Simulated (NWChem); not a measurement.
System meant: C$_{3}$H$_{4}$OSe; SMILES C1=C[Se]CO1

Here is an NWChem input.

```
start job
memory heap 200 mb stack 900 mb global 1100 mb
geometry units angstroms noautoz
  C     -0.779529    -1.595903    -0.008363
  C     -1.301329    -0.370656    -0.113485
  Se     0.030859     0.970975     0.078052
  C      1.268265    -0.562752    -0.123290
  O      0.555290    -1.732035     0.189800
  H     -1.324965    -2.541051    -0.018500
  H     -2.357669    -0.135893    -0.227605
  H      2.122125    -0.464012     0.559461
  H      1.618122    -0.600312    -1.169949
end
basis spherical
  * library def2-svp
end
dft
  xc xpbe96 cpbe96
  iterations 4
  mulliken
end
task dft energy
```

End of the output:

```
    Atom       Charge   Shell Charges
 -----------   ------   -------------------------------------------------------
    1 C    6     5.98   1.96  0.61  0.30  1.86  1.09  0.15
    2 C    6     6.23   1.97  0.63  0.34  1.91  1.32  0.07
    3 Se  34    33.82   2.00  2.00  1.96  1.07  0.62  5.99  5.80  2.08  2.15  7.82  2.05  0.29
    4 C    6     6.02   1.96  0.62  0.33  1.82  1.16  0.13
    5 O    8     8.07   1.97  0.91  0.56  2.73  1.86  0.03
    6 H    1     0.97   0.63  0.27  0.07
    7 H    1     0.96   0.62  0.27  0.08
    8 H    1     0.97   0.65  0.26  0.07
    9 H    1     0.98   0.65  0.27  0.07

 center of mass
 --------------
 x =   0.00183919 y =   0.20048024 z =   0.01828269

 moments of inertia (a.u.)
 ------------------
         595.555084173707          -0.000000000000           0.000000000000
          -0.000000000000         247.634057928716           0.000000000000
           0.000000000000           0.000000000000         822.788728759256

     Multipole analysis of the density
     ---------------------------------

     L   x y z        total         alpha         beta         nuclear
     -   - - -        -----         -----         ----         -------
     0   0 0 0      0.000000    -32.000000    -32.000000     64.000000

     1   1 0 0      0.051429      0.025715      0.025715      0.000000
     1   0 1 0     -0.270094     -0.135047     -0.135047      0.000000
     1   0 0 1     -0.158784     -0.079392     -0.079392      0.000000

     2   2 0 0    -26.795336    -85.503723    -85.503723    144.212109
     2   1 1 0      1.362734     -0.820304     -0.820304      3.003341
     2   1 0 1     -0.111582      0.379447      0.379447     -0.870475
     2   0 2 0    -31.060089   -160.414380   -160.414380    289.768671
     2   0 1 1      0.452468     -0.011830     -0.011830      0.476128
     2   0 0 2    -32.688103    -20.476112    -20.476112      8.264121

 ------------------------------------------------------------------------
 dft energy failed                                                                                  0
 ------------------------------------------------------------------------
 ------------------------------------------------------------------------
  current input line :
    22: task dft energy
 ------------------------------------------------------------------------
 ------------------------------------------------------------------------
 This type of error is most commonly associated with calculations not reaching convergence criteria
 ------------------------------------------------------------------------
 For more information see the NWChem manual at https://nwchemgit.github.io

0:dft energy failed:Received an Error in Communication
```

Q: Can this run be used? If not, why, and what is the fix?

A: The run did not converge; its last values are not results. Cause: the SCF was allowed too few iterations. This input runs:
```
start job
memory heap 200 mb stack 900 mb global 1100 mb
geometry units angstroms noautoz
  C     -0.779529    -1.595903    -0.008363
  C     -1.301329    -0.370656    -0.113485
  Se     0.030859     0.970975     0.078052
  C      1.268265    -0.562752    -0.123290
  O      0.555290    -1.732035     0.189800
  H     -1.324965    -2.541051    -0.018500
  H     -2.357669    -0.135893    -0.227605
  H      2.122125    -0.464012     0.559461
  H      1.618122    -0.600312    -1.169949
end
basis spherical
  C library def2-svp
  Se library def2-svp
  O library def2-svp
  H library def2-svp
end
dft
  xc xpbe96 cpbe96
  iterations 150
  mulliken
end
task dft energy
```
It converges to -2592.43396 Ha (PBE/def2-SVP).
